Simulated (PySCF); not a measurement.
Gas-phase reaction: SiF(OH)3 + SiHF3 + 5 O = 2 SiO2 + 4 HOF

Computed with PySCF and rigid-rotor harmonic-oscillator thermochemistry at 1 bar. † marks an energy on the PBE0/def2-TZVP geometry and frequencies; other levels use their own. CCSD(T) freezes the core. Open shells (unrestricted): O (multiplicity 3); the rest are closed-shell singlets. Spin-orbit splitting is ignored; it lowers the true energy and changes the entropy of O. SiF(OH)3: computed as isolated molecules; such fragments, hydroxides, amides, oligomers or adducts are transient or little studied in the gas. CCSD(T) isn't extrapolated to the basis-set limit. Warning, large T1 diagnostic: SiO2 (CCSD(T)/def2-SVP†, CCSD(T)/def2-TZVPP†). Warning, point group unlike the PBE0 one: SiF(OH)3 (PBE/def2-SVP).

PBE/def2-SVP gives ΔH°(298 K) = 90 kJ.

Question: What do LDA/def2-TZVP†, CCSD(T)/def2-SVP†, CCSD(T)/def2-TZVPP† give?

Answer: LDA/def2-TZVP†: -142 kJ; CCSD(T)/def2-SVP†: 593 kJ; CCSD(T)/def2-TZVPP†: 544 kJ. For scale, ΔH°(298 K) is 90 kJ at this level, 456 kJ at ωB97M-V/def2-TZVP†, and runs from -2173 to 1836 kJ over the 20 levels computed († marks an energy on the PBE0/def2-TZVP geometry).
